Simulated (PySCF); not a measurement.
Gas-phase reaction: 3 Zn + C₄H₁₀ (n-butane) ⇌ 3 ZnCH₃ + CH

Energies from PySCF (xtb for GFN2), thermal terms from the rigid-rotor harmonic-oscillator model, ideal gas at 1 bar. † marks an energy on the PBE0/def2-TZVP geometry and frequencies; other levels use their own. Open shells (unrestricted): ZnCH₃ (multiplicity 2), CH (multiplicity 2); the rest are closed-shell singlets. GFN2 has no spin-polarisation term. Spin-orbit splitting is ignored; it lowers the true energy and changes the entropy of CH. B3LYP is the form with VWN-RPA correlation. Zn: all electrons, no relativistic terms. ZnCH₃: computed as isolated molecules; such fragments, hydroxides, amides, oligomers or adducts are transient or little studied in the gas. Warning, spin contamination: CH (B3LYP/def2-TZVP†, BLYP/def2-TZVP†, PBE/def2-TZVP†, PBE0/def2-SVP†, PBE0/def2-TZVP, LDA/def2-TZVP†, ωB97M-V/def2-TZVP†, ωB97X-V/def2-TZVP†).

| level | ΔH°(298 K), kJ |
|---|---|
| B3LYP/def2-TZVP† | ___ |
| BLYP/def2-TZVP† | ___ |
| GFN2-xTB | ___ |
| PBE/def2-TZVP† | 959 |
| PBE0/def2-SVP† | 957 |
| PBE0/def2-TZVP | ___ |
| LDA/def2-TZVP† | 1049 |
| ωB97M-V/def2-TZVP† | 959 |
| ωB97X-V/def2-TZVP† | 948 |

### Question
Fill in the missing entries.

### Answer

- B3LYP/def2-TZVP†, ΔH°(298 K), kJ: 957
- BLYP/def2-TZVP†, ΔH°(298 K), kJ: 950
- GFN2-xTB, ΔH°(298 K), kJ: 1074
- PBE0/def2-TZVP, ΔH°(298 K), kJ: 948
